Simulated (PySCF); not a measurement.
Gas-phase reaction: 2 GeHCl + 2 HCl ⇌ GeHCl₃ + GeH₃Cl

Computed with PySCF and rigid-rotor harmonic-oscillator thermochemistry at 1 bar. † marks an energy on the PBE0/def2-TZVP geometry and frequencies; other levels use their own. MP2 and CCSD(T) freeze the core. 6-31G* has spherical d functions here. All species are closed-shell singlets. B3LYP is the form with VWN-RPA correlation. Ge: all electrons, no relativistic terms. GeHCl: computed as isolated molecules; such fragments, hydroxides, amides, oligomers or adducts are transient or little studied in the gas. MP2 isn't extrapolated to the basis-set limit. CCSD(T) isn't extrapolated to the basis-set limit.

```json
[
 {"level": "B3LYP/def2-TZVP†", "ΔH°(298 K), kJ": "-299"},
 {"level": "CCSD(T)/def2-SVP†", "ΔH°(298 K), kJ": "[?]"},
 {"level": "CCSD(T)/def2-TZVPP†", "ΔH°(298 K), kJ": "-364"},
 {"level": "HF/6-31G*", "ΔH°(298 K), kJ": "-348"},
 {"level": "M06-2X/def2-TZVP†", "ΔH°(298 K), kJ": "[?]"},
 {"level": "MP2/def2-SVP†", "ΔH°(298 K), kJ": "-393"},
 {"level": "PBE/def2-TZVP†", "ΔH°(298 K), kJ": "[?]"},
 {"level": "PBE0/def2-SVP†", "ΔH°(298 K), kJ": "[?]"},
 {"level": "PBE0/def2-TZVP", "ΔH°(298 K), kJ": "-357"},
 {"level": "r2SCAN/def2-TZVP†", "ΔH°(298 K), kJ": "-377"},
 {"level": "LDA/def2-TZVP†", "ΔH°(298 K), kJ": "-394"}
]
```

Question: Some entries are withheld; supply them.

Answer: 
- CCSD(T)/def2-SVP†, ΔH°(298 K), kJ: -351
- M06-2X/def2-TZVP†, ΔH°(298 K), kJ: -373
- PBE/def2-TZVP†, ΔH°(298 K), kJ: -322
- PBE0/def2-SVP†, ΔH°(298 K), kJ: -368
